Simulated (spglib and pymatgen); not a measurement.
Space group P3m1 (No. 156); a = b = 3.9077 Å, c = 5.3424 Å, α = β = 90.00°, γ = 120.00°

```json
[
 {"atom": "Te", "site": "1a", "symmetry": "3m.", "x": "0.0000", "y": "0.0000", "z": "0.2526"},
 {"atom": "Pt", "site": "1b", "symmetry": "3m.", "x": "0.3333", "y": "0.6667", "z": "0.9925"},
 {"atom": "Se", "site": "1c", "symmetry": "3m.", "x": "0.6667", "y": "0.3333", "z": "0.7549"}
]
```

Question: Which lines does a powder of this crystal give with neutron radiation (λ = 1.5401 Å)?

Answer: Simulated powder pattern, neutron, λ = 1.5401 Å (kinematic, ideal powder, no thermal factors, coherent scattering alone; the 30 strongest lines at most, above 1 %, up to 2θ = 90°):

| 2θ (°) | d (Å) | I/Imax (%) | hkl |
|---|---|---|---|
| 16.57 | 5.342 | 25 | (0001) |
| 26.31 | 3.384 | 3.2 | (1 0 -1 0) |
| 31.25 | 2.859 | 100 | (1 0 -1 1)+(0 1 -1 1) |
| 33.51 | 2.671 | 1.3 | (0002) |
| 43.09 | 2.097 | 65 | (1 0 -1 2)+(0 1 -1 2) |
| 46.42 | 1.954 | 57 | (1 1 -2 0) |
| 49.63 | 1.835 | 19 | (1 1 -2 1) |
| 51.24 | 1.781 | 2.4 | (0003) |
| 57.03 | 1.613 | 35 | (0 2 -2 1)+(2 0 -2 1) |
| 58.46 | 1.577 | 2.9 | (1 1 -2 2) |
| 58.50 | 1.576 | 35 | (0 1 -1 3)+(1 0 -1 3) |
| 65.19 | 1.429 | 34 | (0 2 -2 2)+(2 0 -2 2) |
| 70.42 | 1.336 | 9.8 | (0004) |
| 71.62 | 1.316 | 8.9 | (1 1 -2 3) |
| 74.03 | 1.279 | 1.1 | (2 1 -3 0) |
| 76.49 | 1.244 | 46 | (2 1 -3 1)+(1 2 -3 1) |
| 76.61 | 1.242 | 1.6 | (0 1 -1 4)+(1 0 -1 4) |
| 77.77 | 1.227 | 24 | (2 0 -2 3)+(0 2 -2 3) |
| 83.75 | 1.154 | 49 | (2 1 -3 2)+(1 2 -3 2) |
| 86.10 | 1.128 | 24 | (3 0 -3 0) |
| 88.48 | 1.104 | 8.7 | (3 0 -3 1)+(0 3 -3 1) |
| 88.60 | 1.103 | 46 | (1 1 -2 4) |

The structure is the DFT-relaxed one (GGA, GGA+U or r2SCAN) of Materials Project entry mp-1217257. (spglib and pymatgen; tolerance 0.01 Å.)
